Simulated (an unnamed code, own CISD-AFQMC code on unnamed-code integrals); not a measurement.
H2B2Cl, SMILES `B[B-]Cl` (lower singlet) (charge -1, multiplicity 1). This singlet lies 0.53 eV below the relaxed triplet at the level frozen-core CCSD(T)/aug-cc-pVTZ // B3LYP-D3(BJ)/def2-TZVPD (unnamed code).

Cartesian coordinates (Å):
SMILES: [B-](Cl)B
```xyz
5

B     -0.7094     0.0231     0.0060
B      0.8070    -0.0266    -0.0072
Cl     2.5669    -0.0838    -0.0237
H     -1.3669    -0.9920    -0.0332
H     -1.2976     1.0793     0.0581
```
Charge -1, spin multiplicity 1.

Frozen-core correlation energies in aug-cc-pVDZ at a geometry from B3LYP-D3(BJ)/def2-TZVPD, on an HF energy of -509.99935 Ha (<S^2> = 0.00). Wave-function levels are from the unnamed code, the walk from an own CISD-AFQMC code on the unnamed code integrals (time step 0.005/Ha, trial state from CCSD amplitudes, largest double 0.08).

```
level    correlation energy (mHa)
-------  ------------------------
MP2                        -336.2
CCSD                       -372.2
CCSD(T)                    -387.0
```

Q: What correlation energy does phaseless AFQMC give, and where does it lie among these levels?

A: -389.1 ± 0.4 mHa (one standard error). AFQMC minus each level: MP2 -52.9 mHa, CCSD -16.9 mHa, CCSD(T) -2.1 mHa.
